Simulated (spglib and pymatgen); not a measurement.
H$_{2}$ in Cmce

Space group Cmce (No. 64); a = 5.247 Å, b = 5.134 Å, c = 4.142 Å, α = β = γ = 90.00°

```tsv
atom	site	symmetry	x	y	z
H	8f	m..	0.0000	0.0467	0.0685
```

Q: List all atoms of the conventional cell.

A: 8 atoms, in fractional coordinates:

```csv
atom,x,y,z
H,0.0000,0.0467,0.0685
H,0.0000,0.4533,0.5685
H,0.0000,0.5467,0.4315
H,0.0000,0.9533,0.9315
H,0.5000,0.0467,0.4315
H,0.5000,0.4533,0.9315
H,0.5000,0.5467,0.0685
H,0.5000,0.9533,0.5685
```

The structure is the DFT-relaxed one (GGA, GGA+U or r2SCAN) of Materials Project entry mp-973783. Worked out with spglib and pymatgen to 0.01 Å.
